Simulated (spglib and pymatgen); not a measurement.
Space group Amm2 (No. 38); a = 3.611 Å, b = 4.486 Å, c = 5.982 Å, α = β = γ = 90.00°

```json
[
 {"atom": "Y", "site": "2a", "symmetry": "mm2", "x": "0.0000", "y": "0.0000", "z": "0.0031"},
 {"atom": "Ni", "site": "2b", "symmetry": "mm2", "x": "0.5000", "y": "0.5000", "z": "0.1134"},
 {"atom": "C", "site": "4e", "symmetry": "m..", "x": "0.5000", "y": "0.1526", "z": "0.3032"}
]
```

### Question
Describe the stacking of atomic layers parallel to (010) and the surface mesh of an ideal cut.

### Answer
Surface mesh 3.611 Å × 5.982 Å, angle 90.0°, area 21.60 Å². The stacking repeats (up to a lateral shift) every 2.243 Å. Layers (atoms within 0.1 Å grouped), per mesh:

```csv
layer,height (Å),atoms,gap to next (Å)
1,0.00,C,0.68
2,0.68,Ni Y,0.68
3,1.37,C,0.87
```

The structure is the DFT-relaxed one (GGA, GGA+U or r2SCAN) of Materials Project entry mp-1066566. By spglib and pymatgen, symprec 0.01 Å.
